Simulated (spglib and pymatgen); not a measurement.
**K2ZnCl4: one structure**

Space group Pnma (No. 62); a = 8.888 Å, b = 7.119 Å, c = 12.665 Å, α = 90.00°, β = 90.00°, γ = 90.00°

| atom | site | symmetry | x | y | z |
|---|---|---|---|---|---|
| K | 4c | .m. | 0.1154 | 0.2500 | 0.0642 |
| K | 4c | .m. | 0.0185 | 0.7500 | 0.3192 |
| Zn | 4c | .m. | 0.2159 | 0.2500 | 0.4267 |
| Cl | 8d | 1 | 0.1793 | 0.0040 | 0.8490 |
| Cl | 4c | .m. | 0.1882 | 0.7500 | 0.0939 |
| Cl | 4c | .m. | 0.4646 | 0.2500 | 0.0768 |

**Question.** List the spots of the zero-order Laue zone for the beam along [211].

**Answer.** one of each Friedel pair, out to 0.59 1/Å (kinematic intensities, thin crystal, no double diffraction; above 0.5 % of the strongest):

```csv
hkl,g (1/Å),d (Å),I (%)
0 1 -1,0.161,6.206,3.1
1 0 -2,0.194,5.157,32
1 -1 -1,0.197,5.088,14
0 2 -2,0.322,3.103,100
2 -1 -3,0.356,2.812,16
2 0 -4,0.388,2.579,24
2 -2 -2,0.393,2.544,26
1 2 -4,0.437,2.286,3.1
1 -3 1,0.443,2.256,11
2 1 -5,0.476,2.102,3.7
0 3 -3,0.483,2.069,59
2 -3 -1,0.484,2.065,3.7
3 -1 -5,0.538,1.858,19
3 -2 -4,0.541,1.849,58
3 0 -6,0.582,1.719,4.2
1 3 -5,0.588,1.700,11
```

Structure: Materials Project mp-653454, relaxed with DFT. By spglib and pymatgen, symprec 0.01 Å.
